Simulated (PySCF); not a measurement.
Gas-phase reaction: 2 Si2H6 + 2 C3H4 (allene) + C2H4 → 4 vinylsilane

Computed with PySCF and rigid-rotor harmonic-oscillator thermochemistry at 1 bar. † marks an energy on the PBE0/def2-TZVP geometry and frequencies; other levels use their own. MP2 and CCSD(T) freeze the core. 6-31G* has spherical d functions here. All species are closed-shell singlets. B3LYP is the form with VWN-RPA correlation. MP2 isn't extrapolated to the basis-set limit; its ΔH°(298 K) is -221.6 kJ in def2-SVP and -231.2 kJ in def2-TZVPP. CCSD(T) isn't extrapolated to the basis-set limit; its ΔH°(298 K) is -199.0 kJ in def2-SVP and -207.6 kJ in def2-TZVPP. The harmonic model lacks anharmonicity and excited electronic states, which grow with temperature; levels with a mode under 35 cm⁻¹ are left out. Internal rotation in Si2H6, vinylsilane is treated as a harmonic vibration of one conformer, which makes the entropy rough.

```json
[
 {"level": "B3LYP/6-31G*", "ΔE electronic, kJ": "-184", "ΔH°(298 K), kJ": "-168", "ΔS°(298 K), J/K": "-107", "ΔG°(1600 K), kJ": "0"},
 {"level": "BLYP/def2-TZVP†", "ΔE electronic, kJ": "-157", "ΔH°(298 K), kJ": "-141", "ΔS°(298 K), J/K": "-107", "ΔG°(1600 K), kJ": "28"},
 {"level": "CCSD(T)/def2-SVP†", "ΔE electronic, kJ": "-215", "ΔH°(298 K), kJ": "-199", "ΔS°(298 K), J/K": "-107", "ΔG°(1600 K), kJ": "-30"},
 {"level": "HF/6-31G*", "ΔE electronic, kJ": "-226", "ΔH°(298 K), kJ": "-209", "ΔS°(298 K), J/K": "-108", "ΔG°(1600 K), kJ": "-38"},
 {"level": "HF/def2-TZVP†", "ΔE electronic, kJ": "-221", "ΔH°(298 K), kJ": "-205", "ΔS°(298 K), J/K": "-107", "ΔG°(1600 K), kJ": "-37"},
 {"level": "MP2/def2-SVP†", "ΔE electronic, kJ": "-238", "ΔH°(298 K), kJ": "-222", "ΔS°(298 K), J/K": "-107", "ΔG°(1600 K), kJ": "-53"},
 {"level": "MP2/def2-TZVPP†", "ΔE electronic, kJ": "-247", "ΔH°(298 K), kJ": "-231", "ΔS°(298 K), J/K": "-107", "ΔG°(1600 K), kJ": "-63"},
 {"level": "r2SCAN/def2-TZVP†", "ΔE electronic, kJ": "-193", "ΔH°(298 K), kJ": "-177", "ΔS°(298 K), J/K": "-107", "ΔG°(1600 K), kJ": "-8"},
 {"level": "ωB97M-V/def2-TZVP†", "ΔE electronic, kJ": "-223", "ΔH°(298 K), kJ": "-207", "ΔS°(298 K), J/K": "-107", "ΔG°(1600 K), kJ": "-38"}
]
```
ΔH° is lowest at MP2/def2-TZVPP† and highest at BLYP/def2-TZVP†. No reference value is set beside these.
